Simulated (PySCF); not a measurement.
Delta-SCF ions had no search for a lower state. Excitations are Tamm–Dancoff values on a coarser integration grid. The basis has no diffuse functions, so Rydberg states are missing or too high.

Cartesian coordinates (Å):
```xyz
8

C     -1.1909     0.1630    -0.1834
C     -0.1066    -0.4397     0.2871
C      1.2332     0.1092     0.0036
O      2.2579    -0.3798     0.3960
H     -1.1064     1.0646    -0.7808
H     -2.1881    -0.2114     0.0047
H     -0.1470    -1.3408     0.8874
H      1.2383     1.0298    -0.6133
```
Charge 0, spin multiplicity 1.

Task: What vertical ionisation energy (Delta-SCF), HOMO, T1 excitation (TDA), HOMO–LUMO gap and S1–T1 gap (TDA) does PySCF 2.14.0 with M06-2X/def2-TZVP give?

Result: 
```
Quantity                                  Result
--------------------------------------  --------
vertical ionisation energy (Delta-SCF)  10.15 eV
HOMO                                    -9.24 eV
T1 excitation (TDA)                      3.28 eV
HOMO–LUMO gap                            8.39 eV
S1–T1 gap (TDA)                          0.46 eV
```
